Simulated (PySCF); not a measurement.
B(H)(OH)(SeH) (BH3OSe), SMILES OB[SeH]. Geometry: PBE0-D3(BJ)/def2-TZVP. The values are those of a single conformer.

Computed equilibrium geometry at PBE0-D3(BJ)/def2-TZVP (PySCF confirms it by a frequency run) as bond lengths and angles, and its point group (one conformer of several):
point group Cs.
Atoms: B1 H2 O3 H4 Se5 H6. Bonds (Å): B1–H2 1.193, B1–O3 1.348, B1–Se5 1.950, O3–H4 0.961, Se5–H6 1.472. Bond angles (°): H2–B1–O3 118.4, H2–B1–Se5 115.5, O3–B1–Se5 126.1, B1–O3–H4 115.1, B1–Se5–H6 97.0.
